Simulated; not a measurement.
**A self-consistent single point of TaH4 (P1, 5 atoms in the cell) with the unnamed code**

Computed with LDA (PW92), default PAW files made with PBE (plane waves; the unnamed code).

The input file:

Input for the unnamed code:
```yaml
crystal:
  lattice:
    - [-2.161975, 2.161975, 2.161975]
    - [2.161975, -2.161975, 2.161975]
    - [2.161975, 2.161975, -2.161975]
  atoms:
    - { symbol: Ta, position: [0.002713, 0.010371, 0.008496] }
    - { symbol: H, position: [0.502858, 0.495500, 0.503277] }
    - { symbol: H, position: [0.505709, 0.005599, 0.007316] }
    - { symbol: H, position: [-0.005409, -0.007696, 0.484777] }
    - { symbol: H, position: [-0.005870, 0.496226, -0.003865] }
basis:
  ecutwfc: 420.0
kpoints:
  mp_grid:
    grid: [11, 11, 11]
hamiltonian:
  xc: lda
  pseudopotentials:
    kind: paw
scf:
  occupations:
    method: methfessel_paxton
    width: 0.272
output:
  forces: true
  eigenvalues: true
  stress: true
```

Output (repeated stretches shortened):

```
WARN dft: RAYON_NUM_THREADS=1 ignored (pool sized by the plan → 1); use --threads N
Pseudopotentials: kind: paw
Pseudopotential: Ta, paw, valence charge 13
Pseudopotential: H, paw, valence charge 1
Crystal: 5 atoms, lattice volume = 40.421 Å³
Basis set: ecut = 420 eV, 791 PW (Γ)
Bands: 14, of which v1, the nominal top of the filled ones, is band 9 counted from 1 (8 counted from 0)
Symmetry: 1 space group operations
Space group: P1 (ITA 1), of the structure as read, at distance tolerance 3.4e-5 Å
k-points: 666 of 1331 (time reversal used)
PAW frozen core: Ta, regenerated for the run's functional, and the local potential with it
Initial density: superposition of atomic densities (neutral atoms: chi_scale 0, normalization atom), corrected by the library's trained network
Initial wavefunctions: pseudopotential atomic-orbital guess
Eigensolver: davidson
Functional: x = slater, c = lda
SCF iter   1: F=—  HF=-9743.446695 eV  |F-HF|=—  |Δ(HF+E_count)|=         —  Δρ=6.69e-3  dr2=7.64e-3  ethr=1.77e-3  ⟨swp⟩=5.1  Hψ=46269  notcnv=0
all-band conjugate gradients solve this SCF's bands
preconditioner: auto → Kerker (q_TF=auto, 2.362 Å⁻¹)
SCF iter   2: F=—  HF=-9743.445761 eV  |F-HF|=—  |Δ(HF+E_count)|=   9.34e-4  S|Δr|=    0.00e0  Δρ=3.72e-3  dr2=2.46e-3  ethr=4.50e-5  ⟨swp⟩=1.2  Hψ=14930  notcnv=0
SCF iter   3: F=—  HF=-9743.445281 eV  |F-HF|=—  |Δ(HF+E_count)|=   4.80e-4  S|Δr|=    0.00e0  Δρ=2.38e-4  dr2=2.14e-5  ethr=1.45e-5  ⟨swp⟩=2.0  Hψ=12499  notcnv=0
SCF iter   4: F=—  HF=-9743.445281 eV  |F-HF|=—  |Δ(HF+E_count)|=   5.21e-7  S|Δr|=    0.00e0  Δρ=9.30e-5  dr2=2.85e-6  ethr=1.26e-7  ⟨swp⟩=2.6  Hψ=15016  notcnv=0
SCF iter   5: F=—  HF=-9743.445282 eV  |F-HF|=—  |Δ(HF+E_count)|=   4.05e-7  S|Δr|=    0.00e0  Δρ=1.52e-5  dr2=1.00e-7  ethr=5.88e-10  ⟨swp⟩=4.6  Hψ=46338  notcnv=0
SCF iter   6: F=-9743.445282 eV  HF=-9743.445282 eV  |F-HF|=5.15e-10  |Δ(HF+E_count)|=   4.41e-9  S|Δr|=    0.00e0  Δρ=3.11e-6  dr2=3.53e-9  ethr=5.88e-10  ⟨swp⟩=4.2  Hψ=28183  notcnv=0
SCF 1 converged in 6 iterations: F = -9743.445282 eV  dr2 = 3.53e-9
SCF converged after 6 iterations
Stability not checked (fill_not_monotonic)
Free energy (F): -9743.445282 eV
Harris-Foulkes:  -9743.445282 eV  (|F-HF|=5.15e-10)
Internal energy: -9743.444758 eV  (E = F + TS)
E sigma→0 (E₀):  -9743.445151 eV
Entropy (-TS):   -0.000523 eV (-0.105 meV/atom)
Fermi energy:    7.878044 eV
--- Per-component energies (eV) ---
  E_band       = -251.243057
  E_kinetic    = 417.330047
  E_local      = -982.614470  (includes V_loc(G=0)·N_el)
  E_nonlocal   = 24.920223
  E_hartree    = 328.474083
  E_xc         = -250.507267
  E_vxc        = -248.068652  (∫ρ·V_xc dr)
  E_paw        = -8150.175475  (= ΣΔE_a)
  E_vpaw       = -119.752837  (= ΣTr[D̂ρ^β])
  E_aug_tail   = -0.004754  (compensation charges beyond the density's cutoff)
  E_ewald      = -1131.126048
  E_core_change = 0.258903  (= ΣΔE_core)
  E_smearing   = -0.000523  (= −TS)
  E_closure    = -0.000000  (closes the sum)
  Σ components = -9743.445282   (vs F -9743.445282, Δ=0.00e0)
--- Forces (eV/Å), atoms counted from 1 ---
  atom   1  Ta    -0.44884590    -0.12993433     0.08897606
  atom   2  H      0.09681994     0.05542717     0.07565840
  atom   3  H      0.05649533    -0.08259659    -0.05013801
  atom   4  H      0.22684271     0.24666058    -0.24502248
  atom   5  H      0.06870250    -0.08955597     0.13053087
  max |Σ_I F_I| component: 1.46e-5 eV/Å
--- Stress (GPa, compression-positive) ---
       -4.955299       0.140935      -0.185110
        0.140935      -4.813030      -0.249298
       -0.185110      -0.249298      -4.856179
  P = ⅓ Tr σ = -4.8748 GPa (-48.748 kbar)
  The stress holds the Pulay correction. Without it, at fixed plane waves, as pw.x and ABINIT print it: P = -5.0765 GPa
--- Band table (eV; the first three rows and the last of 666) ---
  k-point 0: bands = ["-60.8058", "-27.2336", "-27.2311", "-27.2304", "-1.7559", "3.4583", "3.4680", "3.4753", "9.0135", "9.0145", "16.8294", "16.8792", "16.9098", "18.9454"]
  k-point 1: bands = ["-60.8056", "-27.2413", "-27.2345", "-27.2313", "-1.6026", "3.4062", "3.4700", "3.6355", "8.8944", "9.0028", "16.7896", "16.9551", "17.0726", "17.3911"]
  k-point 2: bands = ["-60.8049", "-27.2642", "-27.2440", "-27.2310", "-1.1621", "3.2629", "3.4530", "4.1320", "8.6337", "8.9837", "14.7289", "15.3845", "16.6835", "17.7998"]
  k-point 665: bands = ["-60.8031", "-27.3192", "-27.2687", "-27.2372", "0.5111", "2.9090", "3.1234", "5.9502", "8.4806", "8.9854", "9.8480", "12.7324", "14.7732", "17.8688"]
```

The run converged in 6 iterations.

The starting cell comes from a database of computed structures (which also holds hypothetical and non-ambient phases and stackings), without a prior relaxation at this level. Its atoms were displaced at random from the sites of space group no. 229. Spin-orbit coupling is off. Spin polarisation is off. With a pressure of about -5 GPa the cell is away from its equilibrium volume at this level. The unnamed code's pressure includes its estimate of the finite-basis (Pulay) stress.
